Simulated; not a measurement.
**Unnamed-code run on ScAl (P1, 2 atoms in the cell): self-consistent single point**

Level of theory: LDA (PW92), PAW files made with PBE (plane waves; the unnamed code).

This input was run:

Input for the unnamed code:
```yaml
crystal:
  lattice:
    - [3.370350, 0.000000, 0.000000]
    - [0.000000, 3.370350, 0.000000]
    - [0.000000, 0.000000, 3.370350]
  atoms:
    - { symbol: Sc, position_ang: [1.696877, 1.654175, 1.699152] }
    - { symbol: Al, position_ang: [-0.011702, 0.031000, -0.013977] }
kpoints:
  mp_grid: { grid: [9, 9, 9] }
hamiltonian:
  xc: lda
  pseudopotentials: { paw: { folder: ./paw }, kind: paw }
scf:
  occupations: { method: gaussian, width: 0.0147 Ry }
output:
  forces: true
  eigenvalues: true
  stress: true
```

Output, abridged:

```
WARN basis.ecutwfc = 420 eV, the default
Pseudopotentials: kind: paw
Pseudopotential: Sc, paw, valence charge 11
Pseudopotential: Al, paw, valence charge 3
Crystal: 2 atoms, lattice volume = 38.285 Å³
Basis set: ecut = 420 eV, 739 PW (Γ)
Bands: 11, of which v1, the nominal top of the filled ones, is band 7 counted from 1 (6 counted from 0)
Symmetry: 1 space group operations
Space group: P1 (ITA 1), of the structure as read, at distance tolerance 3.4e-5 Å
k-points: 365 of 729 (time reversal used)
PAW frozen core: Sc, regenerated for the run's functional, and the local potential with it
PAW frozen core: Al, regenerated for the run's functional, and the local potential with it
Initial density: superposition of atomic densities (chi_scale 0.1, normalization cell, long waves kept (reshape's long-wave potential 0.00 eV rms))
Initial wavefunctions: pseudopotential atomic-orbital guess
Eigensolver: davidson
Functional: x = slater, c = lda
SCF iter   1: F=—  HF=-2602.942528 eV  |F-HF|=—  |Δ(HF+E_count)|=         —  Δρ=2.15e-2  dr2=2.02e-1  ethr=3.10e-3  ⟨swp⟩=5.0  Hψ=21104  notcnv=0
all-band conjugate gradients solve this SCF's bands
preconditioner: auto → none
SCF iter   2: F=—  HF=-2602.873168 eV  |F-HF|=—  |Δ(HF+E_count)|=   6.94e-2  Δρ=1.20e-2  dr2=6.63e-2  ethr=1.44e-3  ⟨swp⟩=2.0  Hψ=8109  notcnv=0
SCF iter   3: F=—  HF=-2602.847078 eV  |F-HF|=—  |Δ(HF+E_count)|=   2.61e-2  Δρ=6.87e-3  dr2=3.23e-2  ethr=4.74e-4  ⟨swp⟩=2.0  Hψ=5552  notcnv=0
SCF iter   4: F=—  HF=-2602.838071 eV  |F-HF|=—  |Δ(HF+E_count)|=   9.01e-3  Δρ=1.18e-3  dr2=4.90e-4  ethr=2.31e-4  ⟨swp⟩=2.4  Hψ=7032  notcnv=0
SCF iter   5: F=—  HF=-2602.838050 eV  |F-HF|=—  |Δ(HF+E_count)|=   2.09e-5  Δρ=1.51e-4  dr2=8.66e-6  ethr=3.50e-6  ⟨swp⟩=2.6  Hψ=6279  notcnv=0
SCF iter   6: F=—  HF=-2602.838048 eV  |F-HF|=—  |Δ(HF+E_count)|=   1.80e-6  Δρ=2.60e-5  dr2=2.72e-7  ethr=6.19e-8  ⟨swp⟩=2.8  Hψ=6728  notcnv=0
SCF iter   7: F=-2602.838048 eV  HF=-2602.838048 eV  |F-HF|=5.91e-9  |Δ(HF+E_count)|=   3.23e-8  Δρ=4.18e-6  dr2=4.88e-9  ethr=7.14e-10  ⟨swp⟩=5.0  Hψ=17655  notcnv=0
SCF 1 converged in 7 iterations: F = -2602.838048 eV  dr2 = 4.88e-9
SCF converged after 7 iterations
Free energy (F): -2602.838048 eV
Harris-Foulkes:  -2602.838048 eV  (|F-HF|=5.91e-9)
Internal energy: -2602.822399 eV  (E = F + TS)
E sigma→0 (E₀):  -2602.830224 eV
Entropy (-TS):   -0.015649 eV (-7.825 meV/atom)
Fermi energy:    9.288161 eV
--- Per-component energies (eV) ---
  E_band       = -153.643306
  E_kinetic    = 230.578531
  E_local      = -925.600996  (includes V_loc(G=0)·N_el)
  E_nonlocal   = 156.965512
  E_hartree    = 348.447009
  E_xc         = -122.456484
  E_vxc        = -134.704993  (∫ρ·V_xc dr)
  E_paw        = -1390.242129  (= ΣΔE_a)
  E_vpaw       = -177.773751  (= ΣTr[D̂ρ^β])
  E_aug_tail   = 0.000022  (compensation charges beyond the density's cutoff)
  E_ewald      = -900.874504
  E_core_change = 0.360640  (= ΣΔE_core)
  E_smearing   = -0.015649  (= −TS)
  E_closure    = 0.000000  (closes the sum)
  Σ components = -2602.838048   (vs F -2602.838048, Δ=0.00e0)
--- Forces (eV/Å), atoms counted from 1 ---
  atom   1  Sc    -0.10618433     0.27955057    -0.12677229
  atom   2  Al     0.10618753    -0.27955720     0.12677595
  max |Σ_I F_I| component: 6.63e-6 eV/Å
--- Stress (GPa, compression-positive) ---
       -4.169037      -0.078616       0.035700
       -0.078616      -4.211349      -0.093848
        0.035700      -0.093848      -4.172063
  P = ⅓ Tr σ = -4.1841 GPa (-41.841 kbar)
  The stress holds the Pulay correction. Without it, at fixed plane waves, as pw.x and ABINIT print it: P = -4.1982 GPa
--- Band table (eV; the first three rows and the last of 365) ---
  k-point 0: bands = ["-39.6784", "-18.5340", "-18.5333", "-18.5331", "0.8691", "8.5958", "8.5973", "11.9053", "11.9145", "11.9204", "13.0096"]
  k-point 1: bands = ["-39.6766", "-18.5553", "-18.5319", "-18.5313", "1.0446", "8.4187", "8.6833", "11.4323", "11.4411", "11.9446", "12.5430"]
  k-point 2: bands = ["-39.6720", "-18.6104", "-18.5270", "-18.5264", "1.5582", "7.6761", "8.9222", "10.7857", "10.7945", "12.0107", "12.1899"]
  k-point 364: bands = ["-39.6600", "-18.7060", "-18.5367", "-18.5353", "3.5628", "5.4236", "9.3084", "9.7228", "10.1818", "11.6616", "12.9785"]
```

The run converged in 7 iterations.

The starting cell comes from a database of computed structures (which also holds hypothetical and non-ambient phases and stackings), without a prior relaxation at this level. Its atoms were displaced at random from the sites of space group no. 221. With a pressure of about -4 GPa the cell is away from its equilibrium volume at this level. The unnamed code's pressure includes its estimate of the finite-basis (Pulay) stress.
